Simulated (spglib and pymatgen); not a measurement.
CeCuS2: a form to analyse

This cell was written in a non-standard basis with a shifted origin.

```yaml
crystal:
  lattice:
    - [-6.52904, 0.00000, 0.00000]
    - [0.94234, 7.24043, -6.82108]
    - [6.52904, -7.24043, 0.00000]
  atoms:
    - { symbol: Ce, position: [0.51913, 0.82454, 0.96268] }
    - { symbol: Ce, position: [0.64201, 0.22172, 0.46342] }
    - { symbol: Ce, position: [0.62269, 0.32454, 0.06624] }
    - { symbol: Ce, position: [0.53845, 0.72172, 0.35986] }
    - { symbol: Cu, position: [0.63744, 0.48167, 0.83794] }
    - { symbol: Cu, position: [0.52370, 0.56459, 0.58816] }
    - { symbol: Cu, position: [0.30474, 0.98167, 0.50524] }
    - { symbol: Cu, position: [0.85640, 0.06459, 0.92086] }
    - { symbol: S, position: [0.32963, 0.74362, 0.55045] }
    - { symbol: S, position: [0.09581, 0.24362, 0.31663] }
    - { symbol: S, position: [0.39668, 0.52179, 0.93726] }
    - { symbol: S, position: [0.94558, 0.02179, 0.48616] }
    - { symbol: S, position: [0.21556, 0.02447, 0.93994] }
    - { symbol: S, position: [0.76446, 0.52447, 0.48884] }
    - { symbol: S, position: [0.83151, 0.30264, 0.87565] }
    - { symbol: S, position: [0.06533, 0.80264, 0.10947] }
```

Q: Find the space group, the conventional cell and the occupied Wyckoff positions.

A: Monoclinic, point group 2/m, Pearson symbol mP16; the primitive cell holds 16 atoms. Sites, in one of the equivalent choices of origin:

Space group P2₁/c (No. 14); a = 6.529 Å, b = 7.240 Å, c = 6.886 Å, α = γ = 90.00°, β = 97.87°

```tsv
atom	site	symmetry	x	y	z
Ce	4e	1	0.3111	0.4482	0.1986
Cu	4e	1	0.0680	0.8337	0.0415
S	4e	1	0.0883	0.1169	0.2795
S	4e	1	0.4081	0.7745	0.0013
```

The structure is the DFT-relaxed one (GGA, GGA+U or r2SCAN) of Materials Project entry mp-5766. By spglib and pymatgen, symprec 0.01 Å.
